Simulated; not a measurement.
Breaking a bond: AsH, singlet (an excited spin state: the ground state is a triplet).

Computed with: RHF/cc-pVTZ; RMP2 = MP2 on RHF/cc-pVTZ, cores with 3d frozen; CASSCF(6,5)/cc-pVTZ; MRCISD+Q = FIC MRCISD+Q on CASSCF(6,5)/cc-pVTZ, cores with 3d frozen; NEVPT2 = SC NEVPT2 on CASSCF(6,5)/cc-pVTZ, cores with 3d frozen; NEVPT4(SD) = FIC NEVPT4(SD) on CASSCF(6,5)/cc-pVTZ, cores with 3d frozen run with an electronic-structure code; RKS-B3LYP = restricted B3LYP/cc-pVTZ; RKS-CAM-B3LYP = restricted CAM-B3LYP/cc-pVTZ; RKS-PBE = restricted PBE/cc-pVTZ; FCI = full CI/cc-pVTZ, cores with 3d frozen run with an electronic-structure code.

All curves are set to zero at 1.51 Å and compared with full CI in the same basis at 1.51, 1.56, 1.61, 1.71, 1.80, 1.89, 2.01, 2.18, 2.40, 2.64, 2.98, 3.31, 3.76, 4.36 Å.

Q: Order the methods by the spread of their error (largest minus smallest) over these points.

A: MRCISD+Q has the smallest spread and RHF the largest. In order (kcal/mol): MRCISD+Q 0.31, NEVPT4(SD) 0.72, NEVPT2 3.00, CASSCF(6,5) 9.62, RKS-PBE 29.59, RMP2 33.09, RKS-B3LYP 36.86, RKS-CAM-B3LYP 53.49, RHF 74.60.

Errors against full CI at some of the points (kcal/mol):

```
method         1.89 Å  2.18 Å  2.98 Å  3.76 Å  4.36 Å
-------------  ------  ------  ------  ------  ------
MRCISD+Q          0.0    -0.1    -0.2    -0.3     0.0
NEVPT4(SD)       -0.2    -0.4    -0.6    -0.7    -0.4
NEVPT2           -1.1    -1.7    -2.7    -3.0    -2.8
CASSCF(6,5)      -2.7    -4.8    -8.7    -9.6    -9.5
RKS-PBE          -1.4    -1.3     8.1    21.5    28.1
RMP2              2.5     5.7    21.0    33.1    32.6
RKS-B3LYP         0.1     1.2    13.1    28.8    36.8
RKS-CAM-B3LYP     1.7     4.3    21.1    41.9    53.5
RHF               3.9     8.8    32.2    59.1    74.6
```

The scan ran from 1.09 to 5.09 Å; beyond the distances shown full CI changes its symmetry label. The restricted form behind RHF, RMP2, RKS-B3LYP, RKS-CAM-B3LYP, RKS-PBE keeps the bonding electrons paired and can't separate into open-shell fragments. The T1 diagnostic of CCSD on the restricted reference of RMP2 exceeds 0.045 at 2.98 to 4.36 Å. Also computed but left out beside FCI, since their determinant holds another spin at the minimum (<S²> over 0.7 above the pure value): UHF, UMP2, UCCSD, UCCSD(T), UKS-B3LYP, UKS-CAM-B3LYP, UKS-PBE, UKS-B3LYP/6-31G*, UMP2/3-21G, UKS-M06-2X/6-31G*, UHF/STO-3G.
